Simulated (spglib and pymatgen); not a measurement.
**LiYb$_{2}$InGe$_{2}$ in Pnma**

Space group Pnma (No. 62); a = 7.1873 Å, b = 4.4017 Å, c = 16.7321 Å, α = β = γ = 90.00°

```csv
atom,site,symmetry,x,y,z
Li,4c,.m.,0.0110,0.7500,0.4324
Yb,4c,.m.,0.4872,0.2500,0.2213
Yb,4c,.m.,0.3409,0.2500,0.4379
In,4c,.m.,0.1565,0.7500,0.1524
Ge,4c,.m.,0.2291,0.2500,0.8149
Ge,4c,.m.,0.2713,0.2500,0.0615
```

### Question
How many optical modes are there at Γ, of which symmetry, and which show in IR and Raman spectra?

### Answer
Point group mmm, 24 atoms in the primitive cell, 72 modes. Γ = 12Ag + 6B1g + 12B2g + 6B3g + 6Au + 12B1u + 6B2u + 12B3u. Acoustic: B1u + B2u + B3u. IR active: 11B1u + 5B2u + 11B3u. Raman active: 12Ag + 6B1g + 12B2g + 6B3g. Silent: 6Au. (Labels as in phonopy's character tables, standard setting.)

Coordinates from mp-977355 of the Materials Project (computed, not measured). Analysis: spglib and pymatgen, 0.01 Å.
